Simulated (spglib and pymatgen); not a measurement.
Input:

```yaml
crystal:
  lattice:
    - [4.74426, 0.00000, 0.00000]
    - [-2.37213, 4.10865, 0.00000]
    - [0.00000, 0.00000, 7.70749]
  atoms:
    - { symbol: Nd, position: [0.00000, 0.00000, 0.24399] }
    - { symbol: Nd, position: [0.00000, 0.00000, 0.74399] }
    - { symbol: Sn, position: [0.66667, 0.33333, 0.96877] }
    - { symbol: Sn, position: [0.33333, 0.66667, 0.46877] }
    - { symbol: Au, position: [0.33333, 0.66667, 0.06124] }
    - { symbol: Au, position: [0.66667, 0.33333, 0.56124] }
```

### Question
Reduce this cell to its standard setting and name the space group.

### Answer
Hexagonal, point group 6mm, Pearson symbol hP6; the primitive cell holds 6 atoms. Sites, in one of the equivalent choices of origin:

Space group P6₃mc (No. 186); a = 4.7443 Å, b = 4.7443 Å, c = 7.7075 Å, α = 90.00°, β = 90.00°, γ = 120.00°

```json
[
 {"atom": "Nd", "site": "2a", "symmetry": "3m.", "x": "0.0000", "y": "0.0000", "z": "0.2440"},
 {"atom": "Sn", "site": "2b", "symmetry": "3m.", "x": "0.3333", "y": "0.6667", "z": "0.4688"},
 {"atom": "Au", "site": "2b", "symmetry": "3m.", "x": "0.3333", "y": "0.6667", "z": "0.0612"}
]
```

The structure is the DFT-relaxed one (GGA, GGA+U or r2SCAN) of Materials Project entry mp-5646. By spglib and pymatgen, symprec 0.01 Å.
